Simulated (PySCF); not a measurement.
Gas-phase reaction: SiH₂(NH₂)₂ + 4 NH₂ = Si(NH₂)₄ + 2 NH₃

Computed with PySCF (xtb for GFN2) and rigid-rotor harmonic-oscillator thermochemistry at 1 bar. † marks an energy on the PBE0/def2-TZVP geometry and frequencies; other levels use their own. MP2 and CCSD(T) freeze the core. 6-31G* has spherical d functions here. Open shells (unrestricted): NH₂ (multiplicity 2); the rest are closed-shell singlets. GFN2 has no spin-polarisation term. B3LYP is the form with VWN-RPA correlation. SiH₂(NH₂)₂, Si(NH₂)₄: computed as isolated molecules; such fragments, hydroxides, amides, oligomers or adducts are transient or little studied in the gas. MP2 isn't extrapolated to the basis-set limit. CCSD(T) isn't extrapolated to the basis-set limit.

| level | ΔH°(298 K), kJ |
|---|---|
| B3LYP/6-31G* | (withheld) |
| B3LYP/def2-TZVP† | -980 |
| CCSD(T)/def2-SVP† | -958 |
| GFN2-xTB | -1249 |
| HF/6-31G* | -662 |
| MP2/def2-SVP† | -1034 |
| MP2/def2-TZVPP† | -1104 |
| PBE/def2-SVP | (withheld) |
| PBE0/def2-TZVP | (withheld) |
| LDA/def2-TZVP† | -1254 |
| ωB97X-V/def2-TZVP† | (withheld) |

### Question
Some entries are withheld; supply them.

### Answer

- B3LYP/6-31G*, ΔH°(298 K), kJ: -947
- PBE/def2-SVP, ΔH°(298 K), kJ: -1026
- PBE0/def2-TZVP, ΔH°(298 K), kJ: -1014
- ωB97X-V/def2-TZVP†, ΔH°(298 K), kJ: -1034
